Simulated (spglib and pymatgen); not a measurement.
Space group P-62m (No. 189); a = b = 6.951 Å, c = 4.300 Å, α = β = 90.00°, γ = 120.00°

| atom | site | symmetry | x | y | z |
|---|---|---|---|---|---|
| Yb | 3g | m2m | 0.3572 | 0.3572 | 0.5000 |
| Ge | 2c | -6.. | 0.3333 | 0.6667 | 0.0000 |
| Ge | 3f | m2m | 0.0000 | 0.2685 | 0.0000 |

All Yb atoms are moved by 0.15 Å along [111], the rest is kept.

**Question.** Give the symmetry of the changed crystal and its independent sites.

**Answer.** Monoclinic, point group m (order 2, from 12), Pearson symbol mS16. Sites in one of the equivalent settings:

Space group Cm (No. 8); a = 6.9510 Å, b = 12.0395 Å, c = 4.3001 Å, α = β = γ = 90.00°

```csv
atom,site,symmetry,x,y,z
Yb,4b,1,0.3397,0.3214,0.5184
Yb,2a,m,0.3756,0.0000,0.5184
Ge,4b,1,0.0000,0.3333,0.0000
Ge,4b,1,0.1343,0.1343,0.0000
Ge,2a,m,0.7315,0.0000,0.0000
```

Structure: Materials Project mp-767, relaxed with DFT. Worked out with spglib and pymatgen to 0.01 Å.
